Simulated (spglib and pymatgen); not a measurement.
Total pair distribution g(r) of the ideal crystal, all pairs weighted alike, broadened by a Gaussian of σ = 0.08 Å:

```tsv
r (Å)	g(r)
2.2	0.00
2.3	0.11
2.4	0.87
2.5	2.11
2.6	2.41
2.7	1.33
2.8	0.23
2.9	0.01
3.0	0.00
3.1	0.00
3.2	0.06
3.3	0.60
3.4	2.35
3.5	3.89
3.6	3.29
3.7	1.89
3.8	1.21
3.9	0.95
4.0	0.46
4.1	0.54
4.2	0.81
4.3	1.01
4.4	1.30
4.5	1.21
4.6	0.91
4.7	0.50
4.8	0.32
4.9	0.22
5.0	0.17
5.1	0.25
5.2	0.68
5.3	0.86
5.4	1.14
5.5	1.75
5.6	1.78
5.7	1.50
5.8	1.45
5.9	1.16
6.0	0.55
```

Question: Pick the candidate that matches the pair distribution.
(A) Ba5Al2Ge7, C2/m (No. 12), a = 8.7229 Å, b = 10.4253 Å, c = 18.6096 Å, α = γ = 90.00°, β = 103.51°
(B) Ba6Ge5N2, Pmmn, origin choice 1 (No. 59), a = 4.2006 Å, b = 19.0105 Å, c = 9.7009 Å, α = β = γ = 90.00°
(C) Tb2Al3Ge4, Cmce (No. 64), a = 6.0309 Å, b = 14.8458 Å, c = 7.9157 Å, α = β = γ = 90.00°

Answer: A, Ba5Al2Ge7, C2/m (No. 12), a = 8.7229 Å, b = 10.4253 Å, c = 18.6096 Å, α = γ = 90.00°, β = 103.51°

Other candidates: Ba6Ge5N2, DFT-relaxed, Materials Project mp-601322; Tb2Al3Ge4, DFT-relaxed, Materials Project mp-1105661.

Coordinates from mp-570390 of the Materials Project (computed, not measured). By spglib and pymatgen, symprec 0.01 Å.
